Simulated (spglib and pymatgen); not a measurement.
Space group P6₃/mmc (No. 194); a = 3.3436 Å, b = 3.3436 Å, c = 11.5809 Å, α = 90.00°, β = 90.00°, γ = 120.00°

```json
[
 {"atom": "Nb", "site": "4f", "symmetry": "3m.", "x": "0.3333", "y": "0.6667", "z": "0.0947"},
 {"atom": "C", "site": "2a", "symmetry": "-3m.", "x": "0.0000", "y": "0.0000", "z": "0.0000"},
 {"atom": "S", "site": "2d", "symmetry": "-6m2", "x": "0.6667", "y": "0.3333", "z": "0.2500"}
]
```

Problem. Do the factor-group analysis of the Γ-point phonons.

Solution. Point group 6/mmm, 8 atoms in the primitive cell, 24 modes. Γ = A1g + 2B1g + E1g + 2E2g + 3A2u + 2B2u + 3E1u + 2E2u. Acoustic: A2u + E1u. IR active: 2A2u + 2E1u. Raman active: A1g + E1g + 2E2g. Silent: 2B1g + 2B2u + 2E2u. (Labels as in phonopy's character tables, standard setting.)

The structure is the DFT-relaxed one (GGA, GGA+U or r2SCAN) of Materials Project entry mp-9988. Worked out with spglib and pymatgen to 0.01 Å.
